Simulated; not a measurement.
Space group P-6m2 (No. 187); a = 3.9215 Å, b = 3.9215 Å, c = 3.5680 Å, α = 90.00°, β = 90.00°, γ = 120.00°

| atom | site | symmetry | x | y | z |
|---|---|---|---|---|---|
| Cd | 1a | -6m2 | 0.0000 | 0.0000 | 0.0000 |
| Se | 1f | -6m2 | 0.6667 | 0.3333 | 0.5000 |

The cell is strained by +2 % along [100]; perpendicular directions and fractional coordinates are kept.

**Question.** Give the symmetry of the changed crystal and its independent sites.

**Answer.** Orthorhombic, point group mm2 (order 4, from 12), Pearson symbol oS4. Geometry alone; nothing is said of energy. Sites in one of the equivalent settings:

Space group Amm2 (No. 38); a = 3.5680 Å, b = 3.9999 Å, c = 6.7922 Å, α = 90.00°, β = 90.00°, γ = 90.00°

```csv
atom,site,symmetry,x,y,z
Cd,2a,mm2,0.0000,0.0000,0.0000
Se,2b,mm2,0.5000,0.5000,0.8333
```

Cell and atoms are relaxed ones (r2SCAN, not spin-polarised, no dispersion term). These elements were put into this structure type; it need not be a real phase. (spglib and pymatgen; tolerance 0.01 Å.)
